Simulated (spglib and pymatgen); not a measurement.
Space group I4/mmm (No. 139); a = b = 3.840 Å, c = 13.395 Å, α = β = γ = 90.00°

```tsv
atom	site	symmetry	x	y	z
Ho	4e	4mm	0.0000	0.0000	0.3314
Bi	2a	4/mmm	0.0000	0.0000	0.0000
O	4d	-4m2	0.0000	0.5000	0.2500
```

In the conventional cell, repeated periodically, the Bi atom at (0.0000, 0.0000, 0.0000) of the first cell is replaced by Sc; no atom relaxes.

**Question.** Give the symmetry of the changed crystal and its independent sites.

**Answer.** Tetragonal, point group 4/mmm (order 16, from 16), Pearson symbol tP10. Sites in one of the equivalent settings:

Space group P4/mmm (No. 123); a = 3.840 Å, b = 3.840 Å, c = 13.395 Å, α = 90.00°, β = 90.00°, γ = 90.00°

```csv
atom,site,symmetry,x,y,z
Ho,2h,4mm,0.5000,0.5000,0.1686
Ho,2g,4mm,0.0000,0.0000,0.3314
Sc,1a,4/mmm,0.0000,0.0000,0.0000
O,4i,2mm.,0.0000,0.5000,0.2500
Bi,1d,4/mmm,0.5000,0.5000,0.5000
```

Coordinates from mp-1067937 of the Materials Project (computed, not measured). By spglib and pymatgen, symprec 0.01 Å.
